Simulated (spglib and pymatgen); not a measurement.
## YbHgPb in P6₃/mmc

Space group P6₃/mmc (No. 194); a = 5.125 Å, b = 5.125 Å, c = 7.382 Å, α = 90.00°, β = 90.00°, γ = 120.00°

| atom | site | symmetry | x | y | z |
|---|---|---|---|---|---|
| Yb | 2a | -3m. | 0.0000 | 0.0000 | 0.0000 |
| Hg | 2c | -6m2 | 0.3333 | 0.6667 | 0.2500 |
| Pb | 2d | -6m2 | 0.6667 | 0.3333 | 0.2500 |

All Yb atoms are moved by 0.15 Å along [010], the rest is kept.

Task: Which space group has the crystal after this change?

Result: Orthorhombic, point group mm2 (order 4, from 24), Pearson symbol oS12. (No energy is implied.) Sites in one of the equivalent settings:

Space group Ama2 (No. 40); a = 7.3821 Å, b = 8.8764 Å, c = 5.1248 Å, α = β = γ = 90.00°

| atom | site | symmetry | x | y | z |
|---|---|---|---|---|---|
| Yb | 4a | ..2 | 0.0000 | 0.0000 | 0.0293 |
| Hg | 4b | m.. | 0.2500 | 0.1667 | 0.5000 |
| Pb | 4b | m.. | 0.2500 | 0.3333 | 0.0000 |

Coordinates from mp-571493 of the Materials Project (computed, not measured). (spglib and pymatgen; tolerance 0.01 Å.)
